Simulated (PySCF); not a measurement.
Gas-phase reaction: 2 SbF₃ = 2 Sb + 3 F₂

Computed with PySCF (xtb for GFN2) and rigid-rotor harmonic-oscillator thermochemistry at 1 bar. † marks an energy on the PBE0/def2-TZVP geometry and frequencies; other levels use their own. CCSD(T) freezes the core. Open shells (unrestricted): Sb (multiplicity 4); the rest are closed-shell singlets. GFN2 has no spin-polarisation term. B3LYP is the form with VWN-RPA correlation. Sb: scalar-relativistic def2 core potential, no spin-orbit coupling. CCSD(T) isn't extrapolated to the basis-set limit; its ΔH°(298 K) is 1892.9 kJ in def2-SVP and 2107.7 kJ in def2-TZVPP. The harmonic model lacks anharmonicity and excited electronic states, which grow with temperature; levels with a mode under 35 cm⁻¹ are left out.

ΔH° and ΔS° at 298 K: B3LYP/def2-TZVP† 2184 kJ, 361 J/K; BLYP/def2-TZVP† 2156 kJ, 361 J/K; CCSD(T)/def2-SVP† 1893 kJ, 361 J/K; CCSD(T)/def2-TZVPP† 2108 kJ, 361 J/K; GFN2-xTB 2099 kJ, 334 J/K; HF/def2-TZVP† 1996 kJ, 361 J/K.

**Question.** With the heat capacities included, give log10 K (1 bar) at 500, 600, 800, 1200, 2000 K from B3LYP/def2-TZVP†, BLYP/def2-TZVP†, CCSD(T)/def2-SVP†, CCSD(T)/def2-TZVPP†, GFN2-xTB, HF/def2-TZVP†.

**Answer.** 
| T (K) | B3LYP/def2-TZVP† | BLYP/def2-TZVP† | CCSD(T)/def2-SVP† | CCSD(T)/def2-TZVPP† | GFN2-xTB | HF/def2-TZVP† |
|---|---|---|---|---|---|---|
| 500 | -209.4 | -206.5 | -179.0 | -201.4 | -201.9 | -189.8 |
| 600 | -171.4 | -169.0 | -146.0 | -164.7 | -165.4 | -155.0 |
| 800 | -123.9 | -122.1 | -104.9 | -119.0 | -119.9 | -111.7 |
| 1200 | -76.6 | -75.4 | -63.9 | -73.3 | -74.4 | -68.4 |
| 2000 | -38.8 | -38.1 | -31.2 | -36.8 | -38.1 | -33.9 |
